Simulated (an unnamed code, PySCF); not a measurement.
Isomers of C5H5N: 1 is n1ccccc1, 2 is C=C/C=C/C#N; one conformer of each (the lowest of an xTB search), B3LYP-D3(BJ)/def2-TZVP minima.
Isomer 1 (charge 0, multiplicity 1, Z-matrix in Å and degrees):
```
C
H 1 1.0825
C 1 1.3880 2 120.72
H 3 1.0819 1 121.26 2 0.00
C 1 1.3880 2 120.72 3 180.00
H 5 1.0819 1 121.26 2 0.00
C 5 1.3902 6 120.25 1 180.00
N 7 1.3329 5 123.50 6 -180.00
C 8 1.3329 7 117.45 5 0.00
H 7 1.0850 8 116.19 9 180.00
H 9 1.0850 8 116.19 7 -180.00
```
Isomer 2 (charge 0, multiplicity 1, Z-matrix in Å and degrees):
```
C
C 1 1.3435
H 2 1.0841 1 120.87
H 1 1.0850 2 119.08 3 180.00
C 2 1.4186 3 116.26 1 -180.00
N 5 1.1538 3 151.87 2 -179.99
C 1 1.4440 4 117.28 2 -180.00
C 7 1.3352 1 123.32 4 0.01
H 8 1.0813 7 121.62 1 180.00
H 8 1.0835 9 117.04 7 180.00
H 7 1.0857 8 119.81 9 0.00
```

No zero-point or thermal terms.

Rows in STO-3G carry no dispersion term and start afresh at each structure.

Programs: unnamed code (Gaussian basis) for Hartree–Fock, density functionals and correlated methods; PySCF for STO-3G rows, the dispersion terms.

**Question.** What is the computed electronic energy of isomer 2 less that of isomer 1 (PBE0-D4/def2-TZVPP)?

**Answer.** 143 kJ/mol

**Question.** What is the computed electronic energy of isomer 2 less that of isomer 1 (HF/STO-3G)?

**Answer.** 172 kJ/mol

**Question.** Give the electronic energy of isomer 2 less that of isomer 1 at the level PBE/def2-TZVPP.

**Answer.** 125 kJ/mol

The unnamed code is a quantum-chemistry and plane-wave program.
